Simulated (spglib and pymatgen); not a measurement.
## NiAsPd in P-62m

Space group P-62m (No. 189); a = b = 6.1846 Å, c = 3.7462 Å, α = β = 90.00°, γ = 120.00°

```tsv
atom	site	symmetry	x	y	z
Ni	3f	m2m	0.2493	0.2493	0.0000
As	2c	-6..	0.3333	0.6667	0.0000
As	1b	-62m	0.0000	0.0000	0.5000
Pd	3g	m2m	0.5895	0.5895	0.5000
```

**Question.** Decompose the zone-centre vibrations into irreducible representations and say which are IR or Raman active.

**Answer.** Point group -6m2, 9 atoms in the primitive cell, 27 modes. Γ = 2A1' + 2A2' + 7E' + A1'' + 4A2'' + 2E''. Acoustic: E' + A2''. IR active: 6E' + 3A2''. Raman active: 2A1' + 6E' + 2E''. Silent: 2A2' + A1''. (Labels as in phonopy's character tables, standard setting.)

The structure is the DFT-relaxed one (GGA, GGA+U or r2SCAN) of Materials Project entry mp-1079440. By spglib and pymatgen, symprec 0.01 Å.
